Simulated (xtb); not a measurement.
C₃H₈B₃O₃ (SMILES [CH2]B1OB(C)OB(C)O1), doublet, from a rough starting geometry; GFN2-xTB run with xtb.

Input for xtb:
```
$ xtb mol.xyz --gfn 2 --uhf 1 --opt vtight --json

# file mol.xyz
17

C     -0.25070435     3.06627957     0.28078002
B     -0.18465368     1.55624911     0.09623168
O     -1.27049352     0.79424180    -0.05961925
B     -1.19728413    -0.56563002    -0.15820771
C     -2.39185423    -1.45786897    -0.49102222
O      0.05683243    -1.15835977    -0.04119417
B      1.21918345    -0.43445435     0.22084241
C      2.60231368    -1.10706741     0.19227465
O      1.09643858     0.98747690     0.25888975
H     -1.27308467     3.58093995     0.07394138
H      0.54871266     3.70089846     0.48911775
H     -2.85524032    -1.22943367    -1.38220937
H     -2.20977765    -2.54492876    -0.41667474
H     -3.15380733    -1.27927716     0.34777360
H      3.44542241    -0.48745376    -0.27018016
H      2.93940212    -1.24831105     1.25992527
H      2.69744673    -2.03467603    -0.31624860
```

What the program printed (banner, timings and long lists left out):

```
   ID    Z sym.   atoms
    1    6 C      1, 5, 8
    2    5 B      2, 4, 7
    3    8 O      3, 6, 9
    4    1 H      10-17

           -------------------------------------------------
          |                Calculation Setup                |
           -------------------------------------------------

           -------------------------------------------------
          |                 G F N 2 - x T B                 |
           -------------------------------------------------

          ...................................................
          :                      SETUP                      :
          :.................................................:
          :  # basis functions                  44          :
          :  # atomic orbitals                  44          :
          :  # shells                           26          :
          :  # electrons                        47          :
          :  max. iterations                   250          :
          :  Hamiltonian                  GFN2-xTB          :
          :  restarted?                      false          :
          :  GBSA solvation                  false          :
          :  PC potential                    false          :
          :  electronic temp.          300.0000000     K    :
          :  accuracy                    1.0000000          :
          :  -> integral cutoff          0.2500000E+02      :
          :  -> integral neglect         0.1000000E-07      :
          :  -> SCF convergence          0.1000000E-05 Eh   :
          :  -> wf. convergence          0.1000000E-03 e    :
          :  Broyden damping             0.4000000          :
          :  net charge                          0          :
          :  unpaired electrons                  1          :
          ...................................................

 iter      E             dE          RMSdq      gap      omega  full diag
   1    -26.3352492 -0.263352E+02  0.868E+00    5.70       0.0  T
   2    -26.7641735 -0.428924E+00  0.565E+00    2.81       1.0  T
   3    -26.7840018 -0.198283E-01  0.264E+00    4.74       1.0  T
   4    -26.8008822 -0.168805E-01  0.790E-01    3.82       1.0  T
   5    -26.8129893 -0.121070E-01  0.281E-01    4.18       1.0  T
   6    -26.8130531 -0.637619E-04  0.107E-01    4.20       1.0  T
   7    -26.8131534 -0.100370E-03  0.302E-02    4.16       1.0  T
   8    -26.8131527  0.676619E-06  0.159E-02    4.16       1.5  T
[...]
 * total energy  :   -26.5662921 Eh     change       -0.1035866E-07 Eh
 * total energy  :   -26.5866141 Eh     change       -0.2032196E-01 Eh
 * total energy  :   -26.5902485 Eh     change       -0.3634482E-02 Eh
 * total energy  :   -26.5906242 Eh     change       -0.3756334E-03 Eh
 * total energy  :   -26.5907059 Eh     change       -0.8167660E-04 Eh
 * total energy  :   -26.5907408 Eh     change       -0.3497976E-04 Eh
 * total energy  :   -26.5907550 Eh     change       -0.1418421E-04 Eh
 * total energy  :   -26.5907659 Eh     change       -0.1083608E-04 Eh
 * total energy  :   -26.5907683 Eh     change       -0.2455170E-05 Eh
 * total energy  :   -26.5907687 Eh     change       -0.3603748E-06 Eh
 * total energy  :   -26.5907690 Eh     change       -0.3114483E-06 Eh
 * total energy  :   -26.5907690 Eh     change       -0.5519498E-07 Eh
   *** GEOMETRY OPTIMIZATION CONVERGED AFTER 12 ITERATIONS ***
         :: total energy             -26.590769035562 Eh    ::
[...]
 Mol. α(0) /au        :         81.460539

Wiberg/Mayer (AO) data.
largest (>0.10) Wiberg bond orders for each atom

 ---------------------------------------------------------------------------
     #   Z sym  total        # sym  WBO       # sym  WBO       # sym  WBO
 ---------------------------------------------------------------------------
     1   6 C    3.251 --     2 B    1.158    11 H    0.986    10 H    0.986
     2   5 B    3.396 --     1 C    1.158     3 O    1.082     9 O    1.081
     3   8 O    2.364 --     4 B    1.124     2 B    1.082
     4   5 B    3.341 --     3 O    1.124     6 O    1.108     5 C    0.998
     5   6 C    3.984 --     4 B    0.998    13 H    0.988    14 H    0.973
                            12 H    0.970
     6   8 O    2.360 --     4 B    1.108     7 B    1.106
     7   5 B    3.341 --     9 O    1.126     6 O    1.106     8 C    0.998
     8   6 C    3.983 --     7 B    0.998    17 H    0.985    15 H    0.981
                            16 H    0.965
     9   8 O    2.364 --     7 B    1.126     2 B    1.081
    10   1 H    0.995 --     1 C    0.986
    11   1 H    0.995 --     1 C    0.986
    12   1 H    0.997 --     5 C    0.970
    13   1 H    0.998 --     5 C    0.988
    14   1 H    0.997 --     5 C    0.973
    15   1 H    0.997 --     8 C    0.981
    16   1 H    0.997 --     8 C    0.965
    17   1 H    0.997 --     8 C    0.985
 ---------------------------------------------------------------------------

Topologies differ in total number of bonds
Writing topology from bond orders to xtbtopo.mol

molecular dipole:
                 x           y           z       tot (Debye)
 q only:       -0.022       0.193       0.026
   full:       -0.030       0.226       0.038       0.588
molecular quadrupole (traceless):
                xx          xy          yy          xz          yz          zz
 q only:       -0.573      -0.218       1.224       0.127       0.124      -0.652
  q+dip:       -1.211      -0.283       0.943       0.075      -0.033       0.268
   full:       -2.357      -0.221      -0.378      -0.367      -0.389       2.735

optimized geometry written to: xtbopt.xyz

           -------------------------------------------------
          | TOTAL ENERGY              -26.590769035562 Eh   |
          | GRADIENT NORM               0.000045692766 Eh/α |
          | HOMO-LUMO GAP               4.528943439605 eV   |
           -------------------------------------------------

normal termination of xtb
```
